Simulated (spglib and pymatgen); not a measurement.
```
OsCl4
1.0
    4.05018    -4.30851     0.00000
    4.05018     4.30851     0.00000
    0.00000     0.00000     3.60369
Os Cl
1 4
Direct
  0.00000   0.00000   0.00000
  0.27967   0.27967   0.00000
  0.72033   0.72033   0.00000
  0.18155   0.81845   0.50000
  0.81845   0.18155   0.50000
```

Task: Give the reciprocal lattice vectors (with 2π) and the volume of the Brillouin zone.

Result: rows in 1/Å:
```
 0.7757  -0.7292   0.0000
 0.7757   0.7292   0.0000
 0.0000   0.0000   1.7435
```

Zone volume 1.972 Å⁻³.

Task: How many irreducible k-points remain of a Γ-centred 6×6×10 mesh, with time reversal?

Result: 78 of 360.

Structure: Materials Project mp-571035, relaxed with DFT. Worked out with spglib and pymatgen to 0.01 Å.
